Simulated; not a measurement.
Input and output of a self-consistent single point for a (100) slab of ZnS (cut from a parent of space group no. 216; 8 atoms in the cell) (unnamed code)

Method: PBE, PAW files (plane waves; the unnamed code).

The input file:

Input for a build of the unnamed code from before 0.2:
```yaml
crystal:
  lattice:
    - [3.738590, 0.000000, 0.000000]
    - [-3.738590, 3.738590, 0.000000]
    - [0.000000, 0.000000, 19.427900]
  atoms:
    - { symbol: S, position: [0.500000, 0.000000, 0.257362] }
    - { symbol: S, position: [0.500000, 0.500000, 0.396013] }
    - { symbol: S, position: [0.500000, 0.000000, 0.534664] }
    - { symbol: S, position: [0.500000, 0.500000, 0.673315] }
    - { symbol: Zn, position: [0.000000, 0.000000, 0.465336] }
    - { symbol: Zn, position: [0.000000, 0.500000, 0.326690] }
    - { symbol: Zn, position: [0.000000, 0.000000, 0.742638] }
    - { symbol: Zn, position: [0.000000, 0.500000, 0.603987] }
basis:
  ecutwfc: 420.0
kpoints:
  mp_grid:
    grid: [7, 7, 1]
hamiltonian:
  xc: pbe
  pseudopotentials:
    paw: { folder: ./paw }
    kind: paw
scf:
  occupations:
    method: fermi_dirac
    width: 0.136
output:
  forces: true
  eigenvalues: true
  stress: true
```

Output (repeated stretches shortened):

```
scf.n_bands auto-derived: 45 (N_el = 72.0; filled up to band 36; 44 by the electrons, moments and atoms)
Pseudopotentials: kind: paw
Pseudopotential: S, paw, valence charge 6
Pseudopotential: Zn, paw, valence charge 12
Crystal: 8 atoms, lattice volume = 271.545 Å³
Basis set: ecut = 420 eV, 5281 PW (Γ), exchange–correlation on 50×72×270 points (8 copies of the dense FFT grid, shifted against one another)
Bands: 45, of which v1, the nominal top of the filled ones, is band 36 counted from 1 (35 counted from 0)
Symmetry: 4 space group operations
Space group: Pmm2 (ITA 25), of the structure as read, at distance tolerance 6.5e-5 Å
k-points: 16 of 49
Initial density: superposition of atomic densities (neutral atoms: chi_scale 0, normalization atom)
Initial wavefunctions: pseudopotential atomic-orbital guess
Eigensolver: davidson
Functional: x = pbe(κ = 0.804, μ = 0.2195149727645171), c = pbe(β = 0.06672455060314922)
SCF iter   1: F=—  HF=-16890.977015 eV  |F-HF|=—  |Δ(HF+E_count)|=         —  Δρ=4.13e-2  dr2=3.03e1  ethr=3.10e-3  ⟨swp⟩=11.4  Hψ=4146  notcnv=0
all-band conjugate gradients solve this SCF's bands
preconditioner: auto → Resta (q_TF=auto, 2.187 Å⁻¹)
SCF iter   2: F=—  HF=-16891.182642 eV  |F-HF|=—  |Δ(HF+E_count)|=   2.06e-1  Δρ=4.47e-2  dr2=9.51e1  ethr=3.10e-3  ⟨swp⟩=5.9  Hψ=1959  notcnv=0  defer=28  recentre
preconditioner: auto → LDOS
SCF iter   3: F=—  HF=-16889.045243 eV  |F-HF|=—  |Δ(HF+E_count)|=    2.14e0  Δρ=2.85e-2  dr2=2.36e1  ethr=3.10e-3  ⟨swp⟩=4.6  Hψ=1773  notcnv=0  defer=1
SCF iter   4: F=—  HF=-16887.460043 eV  |F-HF|=—  |Δ(HF+E_count)|=    1.59e0  Δρ=1.31e-2  dr2=3.06e0  ethr=3.10e-3  ⟨swp⟩=3.3  Hψ=1322  notcnv=0  defer=24
SCF iter   5: F=—  HF=-16887.336201 eV  |F-HF|=—  |Δ(HF+E_count)|=   1.24e-1  Δρ=5.86e-3  dr2=7.84e-1  ethr=3.10e-3  ⟨swp⟩=2.4  Hψ=940  notcnv=0  defer=19
SCF iter   6: F=—  HF=-16887.350232 eV  |F-HF|=—  |Δ(HF+E_count)|=   1.40e-2  Δρ=6.65e-3  dr2=1.34e0  ethr=1.09e-3  ⟨swp⟩=2.5  Hψ=818  notcnv=0  defer=19
SCF iter   7: F=—  HF=-16887.324503 eV  |F-HF|=—  |Δ(HF+E_count)|=   2.57e-2  Δρ=3.14e-3  dr2=3.66e-1  ethr=1.09e-3  ⟨swp⟩=1.0  Hψ=839  notcnv=0  defer=19
SCF iter   8: F=—  HF=-16887.315851 eV  |F-HF|=—  |Δ(HF+E_count)|=   8.65e-3  Δρ=8.70e-4  dr2=1.18e-2  ethr=5.09e-4  ⟨swp⟩=1.0  Hψ=710  notcnv=0  defer=19
SCF iter   9: F=—  HF=-16887.315306 eV  |F-HF|=—  |Δ(HF+E_count)|=   5.45e-4  Δρ=1.83e-4  dr2=3.18e-4  ethr=1.63e-5  ⟨swp⟩=1.0  Hψ=701  notcnv=0  defer=19
SCF iter  10: F=—  HF=-16887.315277 eV  |F-HF|=—  |Δ(HF+E_count)|=   2.93e-5  Δρ=1.72e-4  dr2=1.69e-4  ethr=4.42e-7  ⟨swp⟩=2.1  Hψ=1126  notcnv=0  defer=19
SCF iter  11: F=—  HF=-16887.315263 eV  |F-HF|=—  |Δ(HF+E_count)|=   1.37e-5  Δρ=4.74e-5  dr2=2.50e-5  ethr=2.35e-7  ⟨swp⟩=2.2  Hψ=929  notcnv=0  defer=19
SCF iter  12: F=—  HF=-16887.315109 eV  |F-HF|=—  |Δ(HF+E_count)|=   1.54e-4  Δρ=2.98e-5  dr2=4.26e-6  ethr=3.47e-8  ⟨swp⟩=2.1  Hψ=1083  notcnv=0  defer=19
SCF iter  13: F=—  HF=-16887.315109 eV  |F-HF|=—  |Δ(HF+E_count)|=   2.59e-7  Δρ=1.88e-5  dr2=7.43e-7  ethr=5.92e-9  ⟨swp⟩=2.0  Hψ=1205  notcnv=0  defer=19
SCF iter  14: F=-16887.315109 eV  HF=-16887.315109 eV  |F-HF|=2.52e-8  |Δ(HF+E_count)|=   1.64e-7  Δρ=4.88e-6  dr2=5.15e-8  ethr=1.39e-10  ⟨swp⟩=16.4  Hψ=4922  notcnv=0
SCF 1 converged in 14 iterations: F = -16887.315109 eV  dr2 = 5.15e-8
SCF converged after 14 iterations
Free energy (F): -16887.315109 eV
Harris-Foulkes:  -16887.315109 eV  (|F-HF|=2.52e-8)
Internal energy: -16887.089690 eV  (E = F + TS)
E sigma→0 (E₀):  -16887.202400 eV
Entropy (-TS):   -0.225419 eV (-28.177 meV/atom)
Fermi energy:    1.445550 eV
--- Per-component energies (eV) ---
  E_band       = -344.258186
  E_kinetic    = 1011.816820
  E_local      = -30758.315819  (includes V_loc(G=0)·N_el)
  E_nonlocal   = 3417.048613
  E_hartree    = 14116.823668
  E_xc         = -667.292266
  E_vxc        = -531.921900  (∫ρ·V_xc dr)
  E_paw        = -10023.887072  (= ΣΔE_a)
  E_vpaw       = -1716.549272  (= ΣTr[D̂ρ^β])
  E_aug_tail   = -0.001010  (compensation charges beyond the density's cutoff)
  E_ewald      = 6016.717375
  E_smearing   = -0.225419  (= −TS)
  E_closure    = 0.000000  (closes the sum)
  Σ components = -16887.315109   (vs F -16887.315109, Δ=0.00e0)
--- Forces (eV/Å), atoms counted from 1 ---
  atom   1  S     -0.00000000     0.00000000    -0.02668463
  atom   2  S      0.00000000     0.00000000     0.58009441
  atom   3  S      0.00000000     0.00000000     0.45437020
  atom   4  S      0.00000000     0.00000000     0.38038460
  atom   5  Zn    -0.00000000     0.00000000    -0.50368563
  atom   6  Zn    -0.00000000     0.00000000    -0.73407879
  atom   7  Zn     0.00000000     0.00000000     0.35659830
  atom   8  Zn    -0.00000000     0.00000000    -0.50700174
  max |Σ_I F_I| component: 3.27e-6 eV/Å
--- Stress (GPa, compression-positive) ---
        1.792000       0.000000       0.000000
        0.000000       2.114722       0.000000
        0.000000       0.000000       2.304149
  P = ⅓ Tr σ = 2.0703 GPa (20.703 kbar)
  The stress holds the Pulay correction. Without it, at fixed plane waves, as pw.x and ABINIT print it: P = 2.0277 GPa
--- Band table (eV; the first three rows and the last of 16) ---
  k-point 0: bands = ["-13.1055", "-12.3144", "-11.5370", "-9.9832", "-6.5066", "-6.3485", "-6.2718", "-6.1689", "-6.0907", "-5.9845", "-5.8956", "-5.8927", "-5.8758", "-5.7481", "-5.5069", "-5.4615", "-5.4248", "-5.3093", "-5.0432", "-4.7492", [...]
  k-point 1: bands = ["-13.0174", "-12.2460", "-11.4820", "-9.9247", "-6.4561", "-6.3497", "-6.2681", "-6.1088", "-6.0973", "-5.9667", "-5.9090", "-5.8900", "-5.8490", "-5.7761", "-5.4868", "-5.4675", "-5.3894", "-5.2598", "-5.0731", "-4.7317", [...]
  k-point 2: bands = ["-12.8001", "-12.0872", "-11.3559", "-9.7881", "-6.3738", "-6.3095", "-6.2617", "-6.0808", "-5.9614", "-5.9246", "-5.9087", "-5.8985", "-5.8255", "-5.7950", "-5.4778", "-5.4516", "-5.2565", "-5.1676", "-5.1311", "-4.7357", [...]
  k-point 15: bands = ["-12.5961", "-11.9679", "-11.2654", "-9.8333", "-6.3297", "-6.3207", "-6.2235", "-6.1192", "-6.0466", "-5.9250", "-5.9223", "-5.8105", "-5.8015", "-5.7408", "-5.4190", "-5.4085", "-5.2685", "-5.1223", "-5.0821", "-4.9087", [...]
```

The run converged in 14 iterations.

The starting cell comes from a database of computed structures (which also holds hypothetical and non-ambient phases and stackings), without a prior relaxation at this level. The slab is cut from that crystal, and its faces are unrelaxed. Its lattice was rescaled in the plane by a random factor within 2.5 % of one. Spin polarisation is off, though cut faces can carry moments; the slab shows no gap. The two faces of this cut differ, and no dipole correction was used.
